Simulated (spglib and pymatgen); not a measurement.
A powder of Si₂H₂S₃ is tetragonal.

Simulated powder pattern, Cu Kα, λ = 1.54184 Å (kinematic, ideal powder, no thermal factors, no anomalous dispersion; the 18 strongest lines at most, above 1 %, up to 2θ = 90°):

```csv
2θ (°),I/Imax (%)
15.03,100
15.88,71
24.69,32
25.23,21
25.66,59
27.19,75
30.32,78
32.42,82
35.98,13
47.50,23
47.68,34
48.48,24
51.98,23
52.73,14
53.41,16
55.43,20
60.74,16
81.65,15
```

Problem. Index the lines and give the lattice centring and cell parameters.

Solution. Centring P, a = b = 7.893 Å, c = 8.869 Å, α = β = γ = 90.00°. Lines: 15.03° (101), 15.88° (110), 24.69° (201), 25.23° (210), 25.66° (112), 27.19° (211), 30.32° (202), 32.42° (212), 35.98° (310), 47.50° (410), 47.68° (313), 48.48° (214), 51.98° (323), 52.73° (224), 53.41° (332), 55.43° (314), 60.74° (511), 81.65° (435)+(505). The structure behind the pattern has space group P-42₁c (No. 114); the lines alone need not fix it.

Coordinates from mp-28090 of the Materials Project (computed, not measured). Worked out with spglib and pymatgen to 0.01 Å.
